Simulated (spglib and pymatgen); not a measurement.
The cell below is in an arbitrary setting: basis, origin, orientation and order of atoms are not standard.

```
CELL_PARAMETERS angstrom
     -6.60440    -1.62250     5.43262
     -8.25098     3.04495   -15.48736
     14.13107    -0.78453    -0.79140
ATOMIC_POSITIONS crystal
  Cr 0.01388 0.65682 0.64029
  Cr 0.38604 0.97324 0.64029
  Cr 0.06880 0.01897 0.64029
  Cr 0.33112 0.61109 0.64029
  Cr 0.69996 0.31503 0.64029
  S  0.78211 0.55238 0.64029
  S  0.44148 0.23065 0.64029
  S  0.01685 0.14385 0.64029
  S  0.38307 0.48621 0.64029
  S  0.61781 0.07768 0.64029
  S  0.95844 0.39941 0.64029
  S  0.12847 0.89185 0.64029
  S  0.27145 0.73821 0.64029
  Tl 0.69996 0.81503 0.64029
```

**Question.** Determine the space group and list the independent atoms.

**Answer.** Monoclinic, point group 2/m, Pearson symbol mS28; the primitive cell holds 14 atoms. Sites, in one of the equivalent choices of origin:

Space group C2/m (No. 12); a = 17.9945 Å, b = 3.4840 Å, c = 8.7043 Å, α = 90.00°, β = 105.24°, γ = 90.00°

```json
[
 {"atom": "Cr", "site": "2b", "symmetry": "2/m", "x": "0.0000", "y": "0.5000", "z": "0.0000"},
 {"atom": "Cr", "site": "4i", "symmetry": "m", "x": "0.2039", "y": "0.0000", "z": "0.3351"},
 {"atom": "Cr", "site": "4i", "symmetry": "m", "x": "0.3418", "y": "0.5000", "z": "0.0279"},
 {"atom": "Tl", "site": "2c", "symmetry": "2/m", "x": "0.5000", "y": "0.5000", "z": "0.5000"},
 {"atom": "S", "site": "4i", "symmetry": "m", "x": "0.3288", "y": "0.0000", "z": "0.5119"},
 {"atom": "S", "site": "4i", "symmetry": "m", "x": "0.7373", "y": "0.0000", "z": "0.1552"},
 {"atom": "S", "site": "4i", "symmetry": "m", "x": "0.4156", "y": "0.0000", "z": "0.1741"},
 {"atom": "S", "site": "4i", "symmetry": "m", "x": "0.0768", "y": "0.0000", "z": "0.1483"}
]
```

Coordinates from mp-541823 of the Materials Project (computed, not measured). Analysis: spglib and pymatgen, 0.01 Å.
